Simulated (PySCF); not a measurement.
Gas-phase reaction: 2 Al(CH3)3 + 2 CH2Cl2 → 2 AlCl2 + 2 C4H8 (cyclic) + 3 H2

Energies from PySCF, thermal terms from the rigid-rotor harmonic-oscillator model, ideal gas at 1 bar. † marks an energy on the PBE0/def2-TZVP geometry and frequencies. MP2 freezes the core. Open shells (unrestricted): AlCl2 (multiplicity 2); the rest are closed-shell singlets. B3LYP is the form with VWN-RPA correlation. Methyl groups turn as free rotors in Al(CH3)3. MP2 isn't extrapolated to the basis-set limit; its ΔH°(298 K) is -177.7 kJ in def2-SVP and -112.3 kJ in def2-TZVPP. The harmonic model lacks anharmonicity and excited electronic states, which grow with temperature; levels with a mode under 35 cm⁻¹ are left out.

ΔH° and ΔS° at 298 K: B3LYP/def2-TZVP† -83 kJ, 261 J/K; HF/def2-TZVP† -198 kJ, 261 J/K; MP2/def2-SVP† -178 kJ, 261 J/K; MP2/def2-TZVPP† -112 kJ, 261 J/K; PBE/def2-TZVP† -80 kJ, 261 J/K; PBE0/def2-QZVP† -83 kJ, 261 J/K.

Problem. With the heat capacities included, give log10 K (1 bar) at 600, 1000, 1400, 1800, 2000 K from B3LYP/def2-TZVP†, HF/def2-TZVP†, MP2/def2-SVP†, MP2/def2-TZVPP†, PBE/def2-TZVP†, PBE0/def2-QZVP†.

Solution. 
```tsv
T (K)	B3LYP/def2-TZVP†	HF/def2-TZVP†	MP2/def2-SVP†	MP2/def2-TZVPP†	PBE/def2-TZVP†	PBE0/def2-QZVP†
600	20.9	30.9	29.1	23.4	20.7	20.9
1000	18.0	24.1	23.0	19.6	17.9	18.0
1400	16.8	21.2	20.4	18.0	16.8	16.8
1800	16.2	19.5	18.9	17.0	16.1	16.2
2000	15.9	18.9	18.4	16.7	15.9	15.9
```
